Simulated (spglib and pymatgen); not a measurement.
**Rb$_{2}$PrBr$_{5}$ in Pnma**

Space group Pnma (No. 62); a = 13.8545 Å, b = 9.3819 Å, c = 8.6867 Å, α = 90.00°, β = 90.00°, γ = 90.00°

```tsv
atom	site	symmetry	x	y	z
Rb	8d	1	0.1724	0.0043	0.9458
Pr	4c	.m.	0.0052	0.2500	0.4241
Br	4c	.m.	0.1770	0.2500	0.6247
Br	8d	1	0.0755	0.5440	0.3353
Br	4c	.m.	0.0098	0.2500	0.0817
Br	4c	.m.	0.2980	0.2500	0.1607
```

Q: How many optical modes are there at Γ, of which symmetry, and which show in IR and Raman spectra?

A: Point group mmm, 32 atoms in the primitive cell, 96 modes. Γ = 14Ag + 10B1g + 14B2g + 10B3g + 10Au + 14B1u + 10B2u + 14B3u. Acoustic: B1u + B2u + B3u. IR active: 13B1u + 9B2u + 13B3u. Raman active: 14Ag + 10B1g + 14B2g + 10B3g. Silent: 10Au. (Labels as in phonopy's character tables, standard setting.)

Structure: Materials Project mp-1209488, relaxed with DFT. Analysis: spglib and pymatgen, 0.01 Å.
